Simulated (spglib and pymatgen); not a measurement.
Space group Fm-3m (No. 225); a = b = c = 12.3041 Å, α = β = γ = 90.00°

| atom | site | symmetry | x | y | z |
|---|---|---|---|---|---|
| Ce | 8c | -43m | 0.2500 | 0.2500 | 0.2500 |
| Ce | 4a | m-3m | 0.0000 | 0.0000 | 0.0000 |
| P | 24e | 4m.m | 0.0000 | 0.0000 | 0.2633 |
| Pd | 32f | .3m | 0.3858 | 0.3858 | 0.3858 |
| Pd | 48h | m.m2 | 0.0000 | 0.1730 | 0.1730 |

Primitive lattice vectors (Å):
```
0.0000  6.1520  6.1520
6.1520  0.0000  6.1520
6.1520  6.1520  0.0000
```

Problem. Compute the reciprocal basis b1, b2, b3 (a_i·b_j = 2π δ_ij).

Solution. rows in 1/Å:
```
-0.5107   0.5107   0.5107
 0.5107  -0.5107   0.5107
 0.5107   0.5107  -0.5107
```

Zone volume 0.5327 Å⁻³.

Problem. Reduce the Γ-centred 6×6×6 Monkhorst–Pack mesh by symmetry and time reversal: how many points are left?

Solution. 16 of 216.

Structure: Materials Project mp-1214002, relaxed with DFT. (spglib and pymatgen; tolerance 0.01 Å.)
